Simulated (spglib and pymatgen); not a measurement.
Simulated powder pattern, Co Kα, λ = 1.79026 Å (kinematic, ideal powder, no thermal factors, no anomalous dispersion; the 14 strongest lines at most, above 1 %, up to 2θ = 90°):

```csv
2θ (°),I/Imax (%)
11.72,100
18.63,36
29.10,22
32.07,29
32.97,37
33.10,40
35.33,49
36.16,40
37.78,24
38.04,28
43.14,32
45.82,26
45.97,12
49.88,13
```

Task: Which structure gives this pattern?
A. KLaGeS4, P2₁ (No. 4), a = 6.7189 Å, b = 6.7422 Å, c = 8.7269 Å, α = γ = 90.00°, β = 107.58°
B. KCeGeSe4, P2₁ (No. 4), a = 6.9507 Å, b = 7.1050 Å, c = 9.1497 Å, α = γ = 90.00°, β = 107.88°
C. KSmGeSe4, P2₁ (No. 4), a = 6.8985 Å, b = 7.1133 Å, c = 9.1596 Å, α = γ = 90.00°, β = 107.67°
D. KLaGeSe4, P2₁ (No. 4), a = 6.9997 Å, b = 7.1258 Å, c = 9.2011 Å, α = γ = 90.00°, β = 107.64°

Result: D, KLaGeSe4, P2₁ (No. 4), a = 6.9997 Å, b = 7.1258 Å, c = 9.2011 Å, α = γ = 90.00°, β = 107.64°

Other candidates: KCeGeSe4, DFT-relaxed, Materials Project mp-21176; KLaGeS4, DFT-relaxed, Materials Project mp-559043; KSmGeSe4, DFT-relaxed, Materials Project mp-11634.

The structure is the DFT-relaxed one (GGA, GGA+U or r2SCAN) of Materials Project entry mp-21097. By spglib and pymatgen, symprec 0.01 Å.
